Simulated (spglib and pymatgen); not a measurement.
# ZrCrW structure problem

```
CELL_PARAMETERS angstrom
     -2.60085     2.66597     3.68561
      2.60085    -2.66597     3.68561
      2.60085     2.66597    -3.68561
ATOMIC_POSITIONS crystal
  Zr 0.37314 0.12314 0.25000
  Zr 0.62686 0.87686 0.75000
  Cr 0.00000 0.50000 0.00000
  Cr 0.00000 0.00000 0.50000
  W  0.50000 0.50000 0.00000
  W  0.00000 0.50000 0.50000
```

Q: Write the same structure as an XYZ file.

A: 
```xyz
6
Lattice="-2.6008 2.6660 3.6856 2.6008 -2.6660 3.6856 2.6008 2.6660 -3.6856" Properties=species:S:1:pos:R:3 pbc="T T T"
Zr     0.0000     1.3330     0.9077
Zr     2.6008     1.3330     2.7779
Cr     1.3004    -1.3330     1.8428
Cr     1.3004     1.3330    -1.8428
W      0.0000     0.0000     3.6856
W      2.6008     0.0000     0.0000
```

Coordinates from mp-1215268 of the Materials Project (computed, not measured). Analysis: spglib and pymatgen, 0.01 Å.
